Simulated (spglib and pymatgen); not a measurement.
A powder of NdMgNi₄ is cubic.

Simulated powder pattern, Cu Kα, λ = 1.54184 Å (kinematic, ideal powder, no thermal factors, no anomalous dispersion; the 18 strongest lines at most, above 1 %, up to 2θ = 90°):

```json
[
 {"2θ (°)": "21.91", "I/Imax (%)": "17"},
 {"2θ (°)": "25.35", "I/Imax (%)": "22"},
 {"2θ (°)": "36.16", "I/Imax (%)": "33"},
 {"2θ (°)": "42.68", "I/Imax (%)": "100"},
 {"2θ (°)": "44.68", "I/Imax (%)": "34"},
 {"2θ (°)": "52.07", "I/Imax (%)": "1.5"},
 {"2θ (°)": "57.15", "I/Imax (%)": "5.0"},
 {"2θ (°)": "58.78", "I/Imax (%)": "7.1"},
 {"2θ (°)": "65.03", "I/Imax (%)": "12"},
 {"2θ (°)": "69.52", "I/Imax (%)": "30"},
 {"2θ (°)": "76.74", "I/Imax (%)": "21"},
 {"2θ (°)": "80.96", "I/Imax (%)": "2.9"},
 {"2θ (°)": "82.35", "I/Imax (%)": "3.9"},
 {"2θ (°)": "87.89", "I/Imax (%)": "5.2"}
]
```

**Question.** Assign Miller indices and find the cell.

**Answer.** With 1/d² = (h² + k² + l²)/a², the values of sin²θ stand in the ratios 3 : 4 : 8 : 11 : 12 : 16 : 19 : 20 : 24 : 27 : 32 : 35 : 36 : 40. Centring F, a = b = c = 7.026 Å, α = β = γ = 90.00°. Lines: 21.91° (111), 25.35° (200), 36.16° (220), 42.68° (311), 44.68° (222), 52.07° (400), 57.15° (331), 58.78° (420), 65.03° (422), 69.52° (511)+(333), 76.74° (440), 80.96° (531), 82.35° (442)+(600), 87.89° (620). The structure behind the pattern has space group F-43m (No. 216); the lines alone need not fix it.

The structure is the DFT-relaxed one (GGA, GGA+U or r2SCAN) of Materials Project entry mp-11194. By spglib and pymatgen, symprec 0.01 Å.
